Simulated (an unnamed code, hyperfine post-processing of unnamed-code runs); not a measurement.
# Hyperfine shifts in NaFe2P2HO8 from spin-polarised DFT, part 2 of 2

Wanted: contact shifts and dipolar anisotropies of 31P, 23Na and 1H in paramagnetic NaFe2P2HO8 at 340 K.

DFT, PBEsol+U, plane-wave PAW, default files, collinear spin, scalar-relativistic.

So far. Step 2 (Saturated spin state): Spin density in the bc plane at fractional x = 0.096, with atoms of P and O and H within 0.2 Å of it.

## 3. One ion reversed at a time

Above the ordering point the moments are not free: their couplings set the Weiss constant, which scales every shift. Reversing one ion measures these couplings, and shows at once how much of each shift that ion sends.

The input, input.yaml:

```yaml
crystal:
  lattice:
    - [5.2636045503, 0.0, 0.0]
    - [-2.4016424047, 8.3790324461, 0.0]
    - [-1.5069976481, -1.3614443123, 8.8559769609]
  atoms:
    - { symbol: Fe, position: [0.6884805556, 0.3852035752, 0.0980886442], spin: -3.3 }
    - { symbol: Fe, position: [0.7802208112, 0.891405862, 0.7413186634], spin: 3.3 }
    - { symbol: Fe, position: [0.3116212226, 0.6148080411, 0.9019452489], spin: 3.3 }
    - { symbol: Fe, position: [0.2197512978, 0.108610023, 0.2586388068], spin: 3.3 }
    - { symbol: P, position: [0.1214221749, 0.247538308, 0.9378448908] }
    - { symbol: P, position: [0.8785289258, 0.7524261522, 0.0621388536] }
    - { symbol: P, position: [0.8443790077, 0.2513403004, 0.4166269891] }
    - { symbol: P, position: [0.1556630108, 0.7486987021, 0.5833788487] }
    - { symbol: Na, position: [0.3958013754, 0.1789649651, 0.668851406] }
    - { symbol: Na, position: [0.6042063376, 0.8210491181, 0.3311659061] }
    - { symbol: O, position: [0.806782331, 0.3234599269, 0.5767519797] }
    - { symbol: O, position: [0.1932995008, 0.676566298, 0.4232683528] }
    - { symbol: O, position: [0.6950204374, 0.616575798, 0.1298325074] }
    - { symbol: O, position: [0.3046343068, 0.383365503, 0.8700089231] }
    - { symbol: O, position: [0.856228304, 0.2786655931, 0.9598590178] }
    - { symbol: O, position: [0.1436581419, 0.7211762399, 0.0401906049] }
    - { symbol: O, position: [0.8764819716, 0.3860254394, 0.3161121495] }
    - { symbol: O, position: [0.1235802208, 0.6140337541, 0.6839141226] }
    - { symbol: O, position: [0.9309119729, 0.911267348, 0.1689251264] }
    - { symbol: O, position: [0.0691452979, 0.0886327461, 0.8311726914] }
    - { symbol: O, position: [0.5883734772, 0.1083060239, 0.3557746789] }
    - { symbol: O, position: [0.4116403686, 0.8917717506, 0.6441869652] }
    - { symbol: O, position: [0.300594091, 0.2425266368, 0.0934902424] }
    - { symbol: O, position: [0.6994595922, 0.7575488339, 0.906497518] }
    - { symbol: O, position: [0.0956968935, 0.1915630032, 0.4399788969] }
    - { symbol: O, position: [0.9043167174, 0.8084530429, 0.5600043565] }
    - { symbol: H, position: [0.9327078332, 0.4377937886, 0.6192364238] }
    - { symbol: H, position: [0.0673938224, 0.5622242266, 0.3807961851] }
magnetization:
  spin_polarized: true
kpoints:
  mp_grid: { grid: [5, 3, 3] }
scf:
  lower_state_search: "off"
  occupations: { method: fermi_dirac, width: 0.02 }
hamiltonian:
  xc: pbesol
  hubbard: [{ species: Fe, l: d, u_eff: 3 }]
output:
  efg:
    contact_densities: true
    quadrupole_moments_barn: { Na: 0.104, O: -0.02558, H: 0.00285783 }
  forces: false
```

Started as:

```bash
$ dft run input.yaml --threads 4 --pin off --max-ram 16384MiB --backend cpu --events-out ev --progress --plain --runs-dir out
```

The log of the run:

```text
[a pick of lines, long numbers rounded; other set-up, energy and force rows are left out]
[...]
atom   1  Fe V_zz =   +15.707172   η = 0.8305   by run symmetry: allowed
[...]
atom   2  Fe V_zz =   +14.724431   η = 0.9820   by run symmetry: allowed
[...]
atom   3  Fe V_zz =   +15.649630   η = 0.8148   by run symmetry: allowed
[...]
atom   4  Fe V_zz =   -14.849479   η = 0.9452   by run symmetry: allowed
[...]
atom   5  P  V_zz =    +1.262366   η = 0.3579   by run symmetry: allowed
[...]
atom   6  P  V_zz =    +1.255602   η = 0.3554   by run symmetry: allowed
[...]
atom   7  P  V_zz =    +2.310311   η = 0.3027   by run symmetry: allowed
[...]
atom   8  P  V_zz =    +2.308520   η = 0.2999   by run symmetry: allowed
[...]
atom   9  Na V_zz =    -0.437903   η = 0.3854   by run symmetry: allowed   C_q = -1.1012 MHz
[...]
atom  14  O  V_zz =    +8.329226   η = 0.3752   by run symmetry: allowed   C_q = -5.1518 MHz
[...]
atom  15  O  V_zz =    +9.619699   η = 0.1358   by run symmetry: allowed   C_q = -5.9500 MHz
[...]
atom  16  O  V_zz =    +9.615278   η = 0.1316   by run symmetry: allowed   C_q = -5.9473 MHz
[...]
atom  17  O  V_zz =    +8.889772   η = 0.6123   by run symmetry: allowed   C_q = -5.4985 MHz
[...]
atom  18  O  V_zz =    +8.899898   η = 0.6109   by run symmetry: allowed   C_q = -5.5048 MHz
[...]
atom  23  O  V_zz =    +8.321798   η = 0.8070   by run symmetry: allowed   C_q = -5.1472 MHz
[...]
atom  24  O  V_zz =    +8.381035   η = 0.7871   by run symmetry: allowed   C_q = -5.1839 MHz
[...]
atom  25  O  V_zz =    +8.594747   η = 0.5370   by run symmetry: allowed   C_q = -5.3160 MHz
[...]
atom  26  O  V_zz =    +8.594221   η = 0.5375   by run symmetry: allowed   C_q = -5.3157 MHz
[...]
atom  27  H  V_zz =    +2.215780   η = 0.1427   by run symmetry: allowed   C_q = +0.1531 MHz
[...]
atom  28  H  V_zz =    +2.215607   η = 0.1427   by run symmetry: allowed   C_q = +0.1531 MHz
[...]
Occupation matrices written to <dir>
```

Elapsed: 4.2 min, on 4 threads of Arm Neoverse V2, shared host; peak memory 2.9 GiB; 16 min of CPU time.

The parallel state has -32718.3446 eV at zero smearing. Each flip reverses one ion with all its periodic images. It gives an energy and, by half the change of the contact field, the share of that set of ions in each shift at 340 K (ppm; atoms of one site can get unlike shares):

| atom reversed | energy (eV) | change (meV) | P(1) | P(2) | Na | H | O(1) | O(2) | O(3) |
| --- | --- | --- | --- | --- | --- | --- | --- | --- | --- |
| Fe1 | -32718.3607 | -16.1 | 3410 / 4440 | 7.2 / 1610 | 63 / 79 | -8.6 / 1.1 | -1.5 / 291 | 3680 / 9620 | 166 / 10600 |
| Fe2 | -32718.3606 | -16.0 | 3190 / 4000 | 3.9 / 4820 | 93 / 95 | 0.7 / 27 | -15 / 985 | 676 / 876 | 53 / 151 |
| Fe3 | -32718.3607 | -16.1 | 3410 / 4440 | 7.8 / 1610 | 63 / 80 | -8.6 / 1.1 | -1.7 / 291 | 3710 / 9630 | 164 / 10600 |

In mean-field theory Θ = ΔE (S + 1) / (6 S k_B), as a plain mean over the flips, not weighted by how often each ion occurs: Θ = -47 K. Couplings between an ion and its own images are missing, but in this cell they lie beyond the nearest magnetic neighbours. Θ = 0 is used for the shifts.

## 4. Other levels of theory

Spin transfer to the ligands hangs on how far the functional delocalises the open shell, so other levels show how much the fields depend on it.

Contact fields (T) with all moments parallel; times on 4 threads of Arm Neoverse V2, shared host.

| level | moment (μB) | time | P(1) | P(2) | Na | H | O(1) | O(2) |
| --- | --- | --- | --- | --- | --- | --- | --- | --- |
| PBEsol +U Fe 3 eV | 16.00 | 5 min | 3.81 | 1.63 | 0.0836 | 0.00500 | 0.319 | 3.76 |
| LDA +U Fe 3 eV | 16.00 | 4.3 min | 3.58 | 1.44 | 0.0887 | 0.00448 | 0.299 | 3.62 |
| PBEsol | 16.00 | 3.1 min | 3.51 | 1.16 | 0.0665 | 0.00436 | 0.360 | 4.56 |

## 5. Scaling to the paramagnet

The shift is δ = B · g μB (S + 1) / (3 k_B (T − Θ)) with g = 2; at 340 K and Θ = 0 K one tesla gives 3951 ppm. The anisotropy is a sum over point dipoles on the Fe ions, scaled alike; on atoms bound to Fe, spin in their own p shell adds an anisotropy that this leaves out.

| site | nucleus | δ_iso (ppm) | with the calculated Θ | reduced anisotropy (ppm) | asymmetry |
| --- | --- | --- | --- | --- | --- |
| P(1) | 31P | 15100 | 13200 | 854 | 0.95 |
| P(2) | 31P | 6440 | 5660 | -827 | 0.27 |
| Na | 23Na | 331 | 291 | 472 | 0.52 |
| H | 1H | 20 | 17 | 1300 | 0.05 |
| O(1) | 17O | 1260 | 1110 | 865 | 0.21 |
| O(2) | 17O | 14900 | 13100 | 3080 | 0.52 |
| O(3) | 17O | 10900 | 9610 | 3550 | 0.25 |
| O(4) | 17O | 13800 | 12100 | 2960 | 0.11 |
| O(5) | 17O | 12900 | 11400 | 4090 | 0.02 |
| O(6) | 17O | 9400 | 8270 | 3570 | 0.32 |
| O(7) | 17O | 23900 | 21000 | 4200 | 0.60 |
| O(8) | 17O | 11500 | 10100 | 3530 | 0.12 |

The reduced anisotropy is δ_zz − δ_iso, with zz the principal value farthest from δ_iso. The Weiss constant adds its own doubt: exchange couplings from semilocal functionals with a U can miss even their sign, and a Θ lower by 100 K would lower every shift by 23 %.

31P MAS at 9.4 T (162.2 MHz), 62.5 kHz, 340 K; contact and dipolar shift alone, no orbital or quadrupolar part; lines under 1.5 % of the strongest are left out. Lines of the NMR spectrum (strongest = 100):

| position (ppm) | label | intensity |
| --- | --- | --- |
| 5281.8 | P(2) -3 | 2.0 |
| 5667.2 | P(2) -2 | 14 |
| 6052.6 | P(2) -1 | 27 |
| 6438.0 | P(2) centre | 100 |
| 6823.5 | P(2) +1 | 50 |
| 7208.9 | P(2) +2 | 5.2 |
| 13898.1 | P(1) -3 | 2.7 |
| 14283.5 | P(1) -2 | 12 |
| 14668.9 | P(1) -1 | 46 |
| 15054.3 | P(1) centre | 79 |
| 15439.7 | P(1) +1 | 43 |
| 15825.1 | P(1) +2 | 13 |
| 16210.5 | P(1) +3 | 2.8 |

1H MAS at 9.4 T (400.2 MHz), 62.5 kHz, 340 K; contact and dipolar shift alone, no orbital or quadrupolar part; lines under 1.5 % of the strongest are left out. NMR lines, with heights relative to the strongest:

| position (ppm) | label | intensity |
| --- | --- | --- |
| -917.2 | H -6 | 3.6 |
| -761.0 | H -5 | 15 |
| -604.9 | H -4 | 59 |
| -448.7 | H -3 | 100 |
| -292.5 | H -2 | 66 |
| -136.4 | H -1 | 43 |
| 19.8 | H centre | 15 |
| 175.9 | H +1 | 35 |
| 332.1 | H +2 | 42 |
| 488.3 | H +3 | 12 |
| 644.4 | H +4 | 29 |
| 800.6 | H +5 | 27 |
| 956.7 | H +6 | 28 |
| 1112.9 | H +7 | 17 |
| 1269.1 | H +8 | 8.9 |
| 1425.2 | H +9 | 3.5 |

## 6. A run that failed

One trial run was spoilt on purpose (spin-orbit coupling on scalar files).

Changes to input.yaml since step 3:

```diff
@@ -6,6 +6,6 @@
   atoms:
-    - { symbol: Fe, position: [0.6884805556, 0.3852035752, 0.0980886442], spin: -3.3 }
-    - { symbol: Fe, position: [0.7802208112, 0.891405862, 0.7413186634], spin: 3.3 }
-    - { symbol: Fe, position: [0.3116212226, 0.6148080411, 0.9019452489], spin: 3.3 }
-    - { symbol: Fe, position: [0.2197512978, 0.108610023, 0.2586388068], spin: 3.3 }
+    - { symbol: Fe, position: [0.6884805556, 0.3852035752, 0.0980886442], spin: 4.0 }
+    - { symbol: Fe, position: [0.7802208112, 0.891405862, 0.7413186634], spin: 4.0 }
+    - { symbol: Fe, position: [0.3116212226, 0.6148080411, 0.9019452489], spin: 4.0 }
+    - { symbol: Fe, position: [0.2197512978, 0.108610023, 0.2586388068], spin: 4.0 }
     - { symbol: P, position: [0.1214221749, 0.247538308, 0.9378448908] }
@@ -36,2 +36,3 @@
   spin_polarized: true
+  spin_orbit: true
 kpoints:
@@ -41,2 +42,3 @@
   occupations: { method: fermi_dirac, width: 0.02 }
+  max_iter: 75
 hamiltonian:
@@ -44,2 +46,3 @@
   hubbard: [{ species: Fe, l: d, u_eff: 3 }]
+  pseudopotentials: { kind: nc }
 output:
@@ -48,2 +51,2 @@
     quadrupole_moments_barn: { Na: 0.104, O: -0.02558, H: 0.00285783 }
-  forces: false
+  forces: true
```

The log of the run:

```text
Error: 3 input errors — fix all and re-run
  1. inconsistent input (magnetization.spin_orbit, magnetization.noncollinear): true requires noncollinear: true — spin–orbit coupling acts on 2-spinor wavefunctions; set both flags
  2. inconsistent input (magnetization.spin_orbit, hamiltonian.pseudopotentials.kind): true requires a fully-relativistic hamiltonian.pseudopotentials.kind (nc_fr or paw_fr), or kind: all_electron without datasets and paw, which then solves Dirac's equation on LAPW. paw_fr resolves this project's PAW files (source: dft) by j as it reads them
```

Elapsed: 0.02 s, on 4 threads; peak memory 0.032 GiB.

The program refused it. It gives no fields.

## 7. Outcome

| Property | Result |
| --- | --- |
| spin of Fe | 2.00 |
| Weiss constant, mean field (rough, not used) | -47 K |
| 31P contact shift at 340 K, Θ = 0 K | 15100, 6440 ppm |
| 23Na contact shift at 340 K, Θ = 0 K | 331 ppm |
| 1H contact shift at 340 K, Θ = 0 K | 20 ppm |
| 17O contact shift at 340 K, Θ = 0 K | 1260, 14900, 10900, 13800, 12900, 9400, 23900, 11500 ppm |

What this shows: At 340 K the Fe moments shift 31P on P(1) by 15100 ppm, 31P on P(2) by 6440 ppm, 23Na on Na by 331 ppm, 1H on H by 20 ppm, 17O on O(1) by 1260 ppm and 17O on O(2) by 14900 ppm, scaled with a pure Curie law. No measured Weiss constant is at hand, and the one from single flips is too rough to scale with, so the shifts are given for a pure Curie law; each 30 K of Θ would move them by about 9 %. The calculated Θ of -47 K would multiply them by 0.88. Over the levels shown that keep the moment, the field at P(1) runs from 3.51 T (PBEsol) to 3.81 T (PBEsol +U Fe 3 eV). All this holds only well above the ordering temperature and the strongest exchange, neither of which is computed. The orbital (chemical) shift and the pseudocontact shift from g anisotropy are not included. The moment is taken as spin only; Fe in this state can carry an orbital part, which raises the real effective moment. For anions bound to the magnetic ion the point-dipole anisotropy lacks the spin in their own p orbitals, and their lines are broad and relax fast. On O(1) total and valence fields differ by over a quarter of the total (by up to 0.26 times the total); that core part hangs on the functional and on the program's treatment of the cores, and where it exceeds the total neither size nor sign of the shift is settled. The dipole sum is for a spherical crystallite; bulk susceptibility, which broadens real lines, and quadrupolar couplings are left out.

[Logs are printed without paths, hosts, clocks, repeated set-up lines and the standing remarks that a program may print on its own settings, such as how far it seeks lower states.]

[Hosts, paths, dates, database ids (printed as entryN), source tags and the programs' standing remarks are cut or masked in the printed files.]
